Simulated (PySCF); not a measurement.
NaH, SMILES [NaH].

Coordinates come from a PBE0-D3(BJ)/def2-TZVPD optimisation.

These are TDDFT-LC-ωPBE/def2-TZVPD run with PySCF 2.14.0 values and carry that method's errors.

Vertical excitations; the highest root listed may be one member of a degenerate set. Gas-phase values at a fixed geometry. State labels are in the subgroup C2v.

Computed excitation energies, oscillator strengths and character:
| state | symmetry | energy (eV) | λ (nm) | f | main pairs |
|---|---|---|---|---|---|
| S1 | A1 | 3.99 | 311 | 0.173 | HOMO→LUMO 89 % |
| S2 | B1 | 4.72 | 263 | 0.232 | HOMO→LUMO+1, HOMO→LUMO+4 (degenerate set) |
| S3 | B2 | 4.72 | 263 | 0.232 | HOMO→LUMO+2, HOMO→LUMO+5 (degenerate set) |
| S4 | A1 | 5.84 | 212 | 0.016 | HOMO→LUMO+6 49 %, HOMO→LUMO+3 48 % |
| S5 | A1 | 6.24 | 199 | 0.044 | HOMO→LUMO+3 44 %, HOMO→LUMO+6 42 %, HOMO→LUMO 11 % |
| S6 | B1 | 6.37 | 195 | 0.030 | HOMO→LUMO+4, HOMO→LUMO+1 (degenerate set) |
| S7 | B2 | 6.37 | 195 | 0.030 | HOMO→LUMO+5, HOMO→LUMO+2 (degenerate set) |
| S8 | A1 | 7.40 | 167 | 0.091 | HOMO→LUMO+7 89 % |
| S9 | B2 | 9.02 | 137 | 0.280 | HOMO→LUMO+12 (degenerate set) |
| S10 | B1 | 9.02 | 137 | 0.280 | HOMO→LUMO+11 (degenerate set) |
| T1 | A1 | 2.85 | 435 | 0 | HOMO→LUMO 69 %, HOMO→LUMO+7 15 %, HOMO→LUMO+3 12 % |
| T2 | B2 | 4.25 | 292 | 0 | HOMO→LUMO+5, HOMO→LUMO+2 (degenerate set) |
| T3 | B1 | 4.25 | 292 | 0 | HOMO→LUMO+4, HOMO→LUMO+1 (degenerate set) |
| T4 | A1 | 5.29 | 235 | 0 | HOMO→LUMO+6 42 %, HOMO→LUMO+3 34 %, HOMO→LUMO+7 12 %, HOMO→LUMO 7 % |
Triplets are in the Tamm–Dancoff approximation, which puts them higher than full response would, so one can lie above its singlet here.
